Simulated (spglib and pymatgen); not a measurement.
```cif
data_In4Pd12
_chemical_formula_sum 'In4 Pd12'
_space_group_name_H-M_alt 'I4/mmm'
_space_group_IT_number 139
_space_group_name_Hall '-I 4 2'
_cell_length_a 4.08969
_cell_length_b 4.08969
_cell_length_c 15.36458
_cell_angle_alpha 90.000
_cell_angle_beta 90.000
_cell_angle_gamma 90.000
loop_
_atom_site_label
_atom_site_type_symbol
_atom_site_symmetry_multiplicity
_atom_site_Wyckoff_symbol
_atom_site_fract_x
_atom_site_fract_y
_atom_site_fract_z
_atom_site_occupancy
In1 In 4 e 0.00000 0.00000 0.12503 1
Pd1 Pd 4 c 0.00000 0.50000 0.00000 1
Pd2 Pd 4 d 0.00000 0.50000 0.25000 1
Pd3 Pd 4 e 0.00000 0.00000 0.37392 1
```

Q: What layers does a cut along (100) meet, and what is the surface unit cell?

A: Surface mesh 4.090 Å × 15.365 Å, angle 90.0°, area 62.84 Å². The stacking repeats (up to a lateral shift) every 2.045 Å. Layers (atoms within 0.1 Å grouped), per mesh:

| layer | height (Å) | atoms | gap to next (Å) |
|---|---|---|---|
| 1 | 0.00 | In2 Pd6 | 2.04 |

Structure: Materials Project mp-1078721, relaxed with DFT. By spglib and pymatgen, symprec 0.01 Å.
